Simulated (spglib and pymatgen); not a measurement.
An unreduced description of a crystal follows.

```xyz
5
Lattice="2.6917 -2.1887 -2.1265 -1.8337 4.1294 -2.6781 2.6053 6.7597 -3.6596" Properties=species:S:1:pos:R:3 pbc="T T T"
Co     0.2183     1.6365    -1.6737
Co     3.1160     3.9699    -4.3009
Ga     0.7503     4.8679    -4.3264
Tm     2.8624     5.7617    -6.4660
Tm     1.3299     1.7854    -4.3132
```

Task: Determine the space group and list the independent atoms.

Result: Orthorhombic, point group mmm, Pearson symbol oI10; the primitive cell holds 5 atoms. Sites, in one of the equivalent choices of origin:

Space group Immm (No. 71); a = 4.0691 Å, b = 5.2836 Å, c = 8.1163 Å, α = β = γ = 90.00°

```tsv
atom	site	symmetry	x	y	z
Tm	4j	mm2	0.0000	0.5000	0.2059
Ga	2a	mmm	0.0000	0.0000	0.0000
Co	4h	m2m	0.0000	0.2152	0.5000
```

Coordinates from mp-1206838 of the Materials Project (computed, not measured). (spglib and pymatgen; tolerance 0.01 Å.)
